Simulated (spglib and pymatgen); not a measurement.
# Y₄ZnGa₃ in Imm2

Space group Imm2 (No. 44); a = 4.101 Å, b = 4.295 Å, c = 21.944 Å, α = β = γ = 90.00°

| atom | site | symmetry | x | y | z |
|---|---|---|---|---|---|
| Y | 2b | mm2 | 0.0000 | 0.5000 | 0.3202 |
| Y | 2a | mm2 | 0.0000 | 0.0000 | 0.0712 |
| Y | 2a | mm2 | 0.0000 | 0.0000 | 0.6797 |
| Y | 2b | mm2 | 0.5000 | 0.0000 | 0.4281 |
| Zn | 2b | mm2 | 0.0000 | 0.5000 | 0.4629 |
| Ga | 2a | mm2 | 0.0000 | 0.0000 | 0.2128 |
| Ga | 2a | mm2 | 0.0000 | 0.0000 | 0.5384 |
| Ga | 2b | mm2 | 0.5000 | 0.0000 | 0.2868 |

Task: Decompose the zone-centre vibrations into irreducible representations and say which are IR or Raman active.

Result: Point group mm2, 8 atoms in the primitive cell, 24 modes. Γ = 8A1 + 8B1 + 8B2. Acoustic: A1 + B1 + B2. IR active: 7A1 + 7B1 + 7B2. Raman active: 7A1 + 7B1 + 7B2. Silent: none. (Labels as in phonopy's character tables, standard setting.)

Coordinates from mp-1216077 of the Materials Project (computed, not measured). Worked out with spglib and pymatgen to 0.01 Å.
